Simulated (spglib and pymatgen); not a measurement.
## Cd(CuSe)$_{2}$ in P-3m1

Space group P-3m1 (No. 164); a = 3.990 Å, b = 3.990 Å, c = 6.878 Å, α = 90.00°, β = 90.00°, γ = 120.00°

```csv
atom,site,symmetry,x,y,z
Cd,1a,-3m.,0.0000,0.0000,0.0000
Cu,2d,3m.,0.3333,0.6667,0.4063
Se,2d,3m.,0.6667,0.3333,0.2438
```

Task: How many optical modes are there at Γ, of which symmetry, and which show in IR and Raman spectra?

Result: Point group -3m, 5 atoms in the primitive cell, 15 modes. Γ = 2A1g + 2Eg + 3A2u + 3Eu. Acoustic: A2u + Eu. IR active: 2A2u + 2Eu. Raman active: 2A1g + 2Eg. Silent: none. (Labels as in phonopy's character tables, standard setting.)

Task: Can this crystal be polar, piezoelectric or chiral, and how many independent tensor components has it?

Result: 
| Item | Result |
|---|---|
| Point group | -3m |
| Centre of inversion | yes |
| Chiral (Sohncke) group | no |
| Spontaneous polarisation | forbidden |
| Dielectric tensor | 2 independent; non-zero ε11, ε22, ε33 |
| Piezoelectric tensor | all zero |
| Elastic tensor | 6 independent; non-zero C11, C12, C13, C14, C22, C23, C24, C33, C44, C55, C56, C66 |

(Cartesian frame: a along x, b in the xy plane; Voigt indices.)

Structure: Materials Project mp-1096867, relaxed with DFT. By spglib and pymatgen, symprec 0.01 Å.
